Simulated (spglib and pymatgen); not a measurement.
**HfVF$_{6}$ in Fm-3m**

Space group Fm-3m (No. 225); a = 8.102 Å, b = 8.102 Å, c = 8.102 Å, α = 90.00°, β = 90.00°, γ = 90.00°

```json
[
 {"atom": "Hf", "site": "4a", "symmetry": "m-3m", "x": "0.0000", "y": "0.0000", "z": "0.0000"},
 {"atom": "V", "site": "4b", "symmetry": "m-3m", "x": "0.5000", "y": "0.5000", "z": "0.5000"},
 {"atom": "F", "site": "24e", "symmetry": "4m.m", "x": "0.0000", "y": "0.0000", "z": "0.2455"}
]
```

**Question.** Describe the stacking of atomic layers parallel to (111) and the surface mesh of an ideal cut.

**Answer.** Surface mesh 5.729 Å × 5.729 Å, angle 120.0°, area 28.43 Å². The stacking repeats (up to a lateral shift) every 4.678 Å. Layers (atoms within 0.1 Å grouped), per mesh:

```csv
layer,height (Å),atoms,gap to next (Å)
1,0.00,V,1.19
2,1.19,F3,1.15
3,2.34,Hf,1.15
4,3.49,F3,1.19
```

Coordinates from mp-557938 of the Materials Project (computed, not measured). By spglib and pymatgen, symprec 0.01 Å.
